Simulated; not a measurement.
Isomer energy: PBE against PBE0 for 22 period-3 main-group species (kcal/mol; each level at its own relaxed geometries; where no basis is named, def2-TZVP; DFT functionals carry a dispersion term only where D3 is named).

```tsv
species	quantity	PBE	PBE0	PBE − PBE0
C2H5AlO (SMILES C=[CH][AlH][OH]), singlet	[CH2][AlH][CH]O (Cs) above [CH2][CH][AlH][OH] (Cs)	90.3	101.1	-10.8
H2O2Si2, singlet	O=[Si]1O[SiH2]1 (Cs) above bonds 2 H–Si, 4 O–Si (C2v)	49.0	55.1	-6.1
CH8OSi2, singlet	OC[SiH2][SiH3] (C1) above C[SiH2]O[SiH3] (Cs)	65.3	69.3	-4.0
H3NSi3, singlet	N=[si]1[siH][siH]1 (Cs) above N[Si]1=[Si]=[SiH]1 (Cs)	23.5	27.2	-3.7
H2O3Si3, singlet	O=[si]1[si](O)[si]1O (C2) above bonds 1 H–O, 1 H–Si, 5 O–Si, 3 Si–Si (C1)	31.3	34.6	-3.3
CH7NSi (SMILES NC[SiH3]), singlet	bonds 2 C–H, 1 C–N, 1 C–Si, 3 H–N, 2 H–Si (C1) above NC[SiH3] (C1)	44.0	47.2	-3.2
H9NSi3, singlet	N[SiH2][SiH2][SiH3] (C1) above [SiH3]N([SiH3])[SiH3] (C3h)	15.8	18.8	-3.0
CH2F2Si, singlet	F/C=[SiH]/F (Cs) above C=[Si](F)F (C2v)	55.1	58.1	-3.0
F3HSi3, singlet	bonds 3 F–Si, 1 H–Si, 2 Si–Si (C1) above F[Si]1=[SiH][Si]1(F)F (Cs)	12.2	14.9	-2.8
Cl2H4O2Si2 (SMILES O[SiH](O)[SiH](Cl)Cl), singlet	bonds 2 Cl–Si, 2 H–O, 2 H–Si, 2 O–Si (C1) above O[SiH](O)[SiH](Cl)Cl (C1)	36.5	38.9	-2.4
C2H6F2Si2, singlet	C[Si@@H](F)C(F)=[SiH2] (C1) above C=[Si](C)[SiH](F)F (C1)	53.5	55.4	-1.9
H4SSi2, singlet	[SiH3][SiH]=S (Cs) above [SiH2]1[SiH2]S1 (C2v)	14.7	16.6	-1.9
C3H8Si2, singlet	[SiH3][C@@H]1CC=[SiH]1 (C1) above C1C[Si][SiH2]C1 (C1)	19.4	21.1	-1.7
C2H6OSi2, singlet	C=C[Si@@H]1O[SiH2]1 (C1) above C1=C[SiH2][SiH2]O1 (Cs)	3.2	4.7	-1.6
CH2Cl2Si, singlet	Cl/C=[SiH]/Cl (Cs) above C=[Si](Cl)Cl (C2v)	36.6	38.3	-1.6
[C4H9Si]+, singlet	C=C[C+](C)[SiH3] (C1) above bonds 1 C–C, 9 C–H, 3 C–Si (C1)	40.1	41.7	-1.6
H6S2Si2, singlet	[SiH3][SiH](S)S (Cs) above [SiH3]S[SiH2]S (C1)	11.8	13.2	-1.4
CH7FSi2, singlet	C[Si@@H](F)[SiH3] (C1) above F[SiH2]C[SiH3] (Cs)	-1.1	0.1	-1.2
F2H2Si2, singlet	F/[SiH]=[SiH]\F (C2) above F[Si](F)=[SiH2] (Cs)	10.3	10.7	-0.5
C5H10Si (SMILES C#C[Si](C)(C)C), singlet	C#CC(C)(C)[SiH3] (Cs) above C#C[Si](C)(C)C (C3v)	37.0	37.3	-0.3
C2H5NSi (SMILES C[SiH2]C#N), singlet	N#CC[SiH3] (Cs) above C[SiH2]C#N (Cs)	11.9	12.0	-0.1
C3H10Si, singlet	CCC[SiH3] (Cs) above C[SiH](C)C (C3v)	22.3	22.4	0.0
```

Over these rows PBE lies above PBE0 in 0 and below it in 21. Mean signed difference -2.54 kcal/mol (median -1.88), mean absolute 2.54 kcal/mol. Range: -10.8 (C2H5AlO (SMILES C=[CH][AlH][OH]), singlet) to +0.0 (C3H10Si, singlet); nearest: C3H10Si, singlet.

Energies are electronic, between relaxed structures, without zero-point terms. PBE0 is itself an approximate functional, so these are differences between two approximations. How the rows were picked: each rests on the lowest structure that PBE0 found for a species, and only if it has the bonds drawn (isomer and cluster sets apart). 366 such values of this class stand on points that pass the checks (modes over 15 cm⁻¹, clear bonding, no singlet with degenerate open orbitals and, where defined, T1 under 0.022 for singlets or 0.03 for open shells and <S²> within 0.1 of the pure value); species with a large T1 in CCSD(T) are not taken. For 275 of them PBE reaches like points (same bonds, angles within 12°, torsions within 30°, angle sums at three-coordinate atoms within 8°) that pass too; the other 91 are left out, so the spread may be understated. These 22, one a species, are a random draw from those not tabulated elsewhere. Differences are taken before rounding.

C2H5AlO (SMILES C=[CH][AlH][OH]), singlet: The multiplicity was held at 1; other spin states were not compared, and one may lie lower.
